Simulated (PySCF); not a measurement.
Gas-phase reaction: HSiNH2 + N → SiN + NH3

Computed with PySCF and rigid-rotor harmonic-oscillator thermochemistry at 1 bar. † marks an energy on the PBE0/def2-TZVP geometry and frequencies; other levels use their own. Open shells (unrestricted): N (multiplicity 4), SiN (multiplicity 2); the rest are closed-shell singlets. B3LYP is the form with VWN-RPA correlation. HSiNH2: computed as isolated molecules; such fragments, hydroxides, amides, oligomers or adducts are transient or little studied in the gas. The harmonic model lacks anharmonicity and excited electronic states, which grow with temperature; levels with a mode under 35 cm⁻¹ are left out. Internal rotation in HSiNH2 is treated as a harmonic vibration of one conformer, which makes the entropy rough.

ΔH° and ΔS° at 298 K: B3LYP/def2-TZVP† -152 kJ, 10 J/K; M06-2X/def2-TZVP† -123 kJ, 10 J/K; PBE/def2-TZVP† -193 kJ, 10 J/K; PBE0/def2-SVP† -113 kJ, 10 J/K; PBE0/def2-TZVP -134 kJ, 10 J/K; r2SCAN/def2-TZVP† -140 kJ, 10 J/K.

With the heat capacities included, give log10 K (1 bar) at 600, 1400, 1600, 2000, 2500 K from B3LYP/def2-TZVP†, M06-2X/def2-TZVP†, PBE/def2-TZVP†, PBE0/def2-SVP†, PBE0/def2-TZVP, r2SCAN/def2-TZVP†.


```csv
T (K),B3LYP/def2-TZVP†,M06-2X/def2-TZVP†,PBE/def2-TZVP†,PBE0/def2-SVP†,PBE0/def2-TZVP,r2SCAN/def2-TZVP†
600,13.7,11.2,17.2,10.3,12.1,12.7
1400,5.8,4.7,7.3,4.3,5.1,5.4
1600,5.0,4.1,6.3,3.7,4.4,4.6
2000,3.9,3.1,5.0,2.9,3.4,3.6
2500,3.0,2.4,3.8,2.2,2.6,2.7
```
